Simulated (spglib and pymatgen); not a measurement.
Space group Fm-3m (No. 225); a = b = c = 7.8433 Å, α = β = γ = 90.00°

```csv
atom,site,symmetry,x,y,z
Eu,8c,-43m,0.2500,0.2500,0.2500
Ta,4b,m-3m,0.5000,0.5000,0.5000
Al,4a,m-3m,0.0000,0.0000,0.0000
O,24e,4m.m,0.0000,0.0000,0.2446
```

**Question.** Which lines does a powder of this crystal give with Cu Kα radiation (λ = 1.54184 Å)?

**Answer.** Simulated powder pattern, Cu Kα, λ = 1.54184 Å (kinematic, ideal powder, no thermal factors, no anomalous dispersion; the 30 strongest lines at most, above 1 %, up to 2θ = 90°):

| 2θ (°) | d (Å) | I/Imax (%) | hkl |
|---|---|---|---|
| 19.60 | 4.528 | 21 | (111) |
| 22.67 | 3.922 | 1.9 | (200) |
| 32.28 | 2.773 | 100 | (220) |
| 38.05 | 2.365 | 14 | (311) |
| 39.81 | 2.264 | 6.1 | (222) |
| 46.30 | 1.961 | 29 | (400) |
| 50.74 | 1.799 | 6.5 | (331) |
| 57.57 | 1.601 | 40 | (422) |
| 61.43 | 1.509 | 4.5 | (511)+(333) |
| 67.56 | 1.387 | 18 | (440) |
| 71.11 | 1.326 | 4.4 | (531) |
| 76.87 | 1.240 | 18 | (620) |
| 80.26 | 1.196 | 1.7 | (533) |
| 81.38 | 1.182 | 1.5 | (622) |
| 85.84 | 1.132 | 6.3 | (444) |
| 89.16 | 1.098 | 2.6 | (711)+(551) |

The structure is the DFT-relaxed one (GGA, GGA+U or r2SCAN) of Materials Project entry mp-1205947. Worked out with spglib and pymatgen to 0.01 Å.
